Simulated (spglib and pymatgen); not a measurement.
ReCl3: trigonal, a = 10.2920 Å, b = 10.2920 Å, c = 21.6221 Å, α = 90.00°, β = 90.00°, γ = 120.00°.

Task: Compute d for (312) and (3 -2 1) and their interplanar angle.

Result: d(312) = 2.410 Å, d(3 -2 1) = 3.329 Å, angle between normals 53.9°; both lie in the zone [5 3 -9].

Task: Compute d for (331) and (-2 2 1) and their interplanar angle.

Result: d(331) = 1.710 Å, d(-2 2 1) = 4.365 Å, angle between normals 89.1°; both lie in the zone [1 -5 12].

Task: Compute d for (0 3 -1) and (-2 2 3) and their interplanar angle.

Result: d(0 3 -1) = 2.943 Å, d(-2 2 3) = 3.790 Å, angle between normals 69.5°; both lie in the zone [11 2 6].

Structure: Materials Project mp-23174, relaxed with DFT. Worked out with spglib and pymatgen to 0.01 Å.
